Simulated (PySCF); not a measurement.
Gas-phase reaction: 4 SiF2 + H3SiOH + H2O2 → 3 SiOF2 + 2 SiH3F

Energies from PySCF, thermal terms from the rigid-rotor harmonic-oscillator model, ideal gas at 1 bar. S°(298 K) at PBE0/def2-TZVP differs from the NASA 1993 table for H2O2 (-8 J/mol/K); whether the harmonic model or the table's entry is off was not settled. † marks an energy on the PBE0/def2-TZVP geometry and frequencies; other levels use their own. MP2 and CCSD(T) freeze the core. All species are closed-shell singlets. No R ln 2 is added for the mirror-image form of H2O2. H3SiOH, SiOF2: computed as isolated molecules; such fragments, hydroxides, amides, oligomers or adducts are transient or little studied in the gas. MP2 isn't extrapolated to the basis-set limit; its ΔH°(298 K) is -491.8 kJ in def2-SVP and -566.6 kJ in def2-TZVPP. CCSD(T) isn't extrapolated to the basis-set limit; its ΔH°(298 K) is -391.9 kJ in def2-SVP and -475.3 kJ in def2-TZVPP. The harmonic model lacks anharmonicity and excited electronic states, which grow with temperature; levels with a mode under 35 cm⁻¹ are left out. Internal rotation in H3SiOH, H2O2 is treated as a harmonic vibration of one conformer, which makes the entropy rough.

ΔH° and ΔS° at 298 K: BLYP/def2-TZVP† -425 kJ, -204 J/K; CCSD(T)/def2-SVP† -392 kJ, -204 J/K; HF/def2-TZVP† -493 kJ, -204 J/K; MP2/def2-SVP† -492 kJ, -204 J/K; PBE/def2-SVP -382 kJ, -200 J/K; ωB97X-V/def2-TZVP† -475 kJ, -204 J/K.

**Question.** With the heat capacities included, give log10 K (1 bar) at 500, 800, 1000, 1400, 1600 K from BLYP/def2-TZVP†, CCSD(T)/def2-SVP†, HF/def2-TZVP†, MP2/def2-SVP†, PBE/def2-SVP, ωB97X-V/def2-TZVP†.

**Answer.** 
| T (K) | BLYP/def2-TZVP† | CCSD(T)/def2-SVP† | HF/def2-TZVP† | MP2/def2-SVP† | PBE/def2-SVP | ωB97X-V/def2-TZVP† |
|---|---|---|---|---|---|---|
| 500 | 33.7 | 30.3 | 40.9 | 40.7 | 29.4 | 38.9 |
| 800 | 17.1 | 14.9 | 21.5 | 21.4 | 14.5 | 20.3 |
| 1000 | 11.6 | 9.8 | 15.1 | 15.1 | 9.5 | 14.2 |
| 1400 | 5.4 | 4.1 | 7.9 | 7.9 | 4.0 | 7.2 |
| 1600 | 3.5 | 2.4 | 5.7 | 5.6 | 2.3 | 5.1 |
